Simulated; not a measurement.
Subject: the energy of the reaction as written. Reaction: cell B → cell A. A negative value means that the right-hand side lies lower.

Cell A: a slab of composition Y2Si4, 6 atoms, square cell of 3.84 Å (14.7 Å²), symmetry Pmm2 within 0.02 Å, 6.0 Å thick under 16 Å of vacuum, in-plane vectors held at the given values, so it may be strained; planes from bottom to top: (Si | Si | Y) × 2, its two faces unlike (dipole correction applied); a model cell; spin state with PBE: run without spin, k-point mesh 8×8×1.
```xyz
6
Lattice="3.8403 0.0000 0.0000 0.0000 3.8403 0.0000 0.0000 0.0000 21.5454" Properties=species:S:1:pos:R:3 pbc="T T T"
Si     1.9201     1.9201     7.6031
Si     0.0000     1.9201     8.9566
Y      1.9201     0.0000    10.2981
Si     0.0000     1.9201    11.3642
Si     1.9201     1.9201    12.7932
Y      0.0000     0.0000    13.6212
```

Cell B: a slab of composition Y2Si4 built on YSi2 (P6/mmm) (1 0 -1 0), with 3 atoms on that crystal's sites, 6 atoms, rectangular cell of 3.96 × 4.10 Å (16.2 Å²), symmetry Pmm2 within 0.02 Å, 5.8 Å thick under 16 Å of vacuum, in-plane vectors held at the crystal's; planes from bottom to top: (Si | Si | Y) × 2, its two faces unlike (dipole correction applied); spin state with PBE: run without spin, k-point mesh 8×7×1.
```xyz
6
Lattice="3.9626 0.0000 0.0000 0.0000 4.1000 0.0000 0.0000 0.0000 21.6402" Properties=species:S:1:pos:R:3 pbc="T T T"
Si     1.9813     2.0500     7.7304
Si     0.0000     2.0500     9.0337
Y      1.9813     0.0000    10.3795
Si     0.0000     2.0500    11.4194
Si     1.9813     2.0500    12.8503
Y      0.0000     0.0000    13.5073
```

Computed with an electronic-structure code (plane waves, PAW), its PAW set soft_1, cutoff 420 eV, 500 eV for r2SCAN. The structures are at rest with PBE, within the held lattices; other levels are single points on them. Neutral cells; Fermi-Dirac smearing of at most 0.05 eV in the solids, energies taken to zero width. The lattices are those relaxed with PBE or held as stated, so at other levels the solids can be strained, which adds to the spread. A dispersion term (D3(BJ), or D4 for r2SCAN) was computed beside these levels and is taken off wherever the name lacks it. Space groups of crystals are read within 0.01 Å. Static lattices, no vibrational contributions. The structures are the rest points that the relaxations reached, not proven lowest. Values are for these cell sizes. The cells' k-point meshes differ in density, so the last digit is unsettled. Cell A has symmetry Pmm2 within 0.02 Å and got no random move, so less symmetric positions, which may lie lower, weren't tried. Cell B has symmetry Pmm2 within 0.02 Å and got no random move, so less symmetric positions, which may lie lower, weren't tried.

Q: Predict the value from PBE.

A: -0.05 eV, for cell B → cell A.

Q: List the value at the remaining levels and say how far they part.

A: 
```tsv
Level	value (eV)	less PBE
r2SCAN	-0.04	0.01
```

The levels shown span only 0.01 eV, too little to tell them apart.

The program is a code for electronic structure.
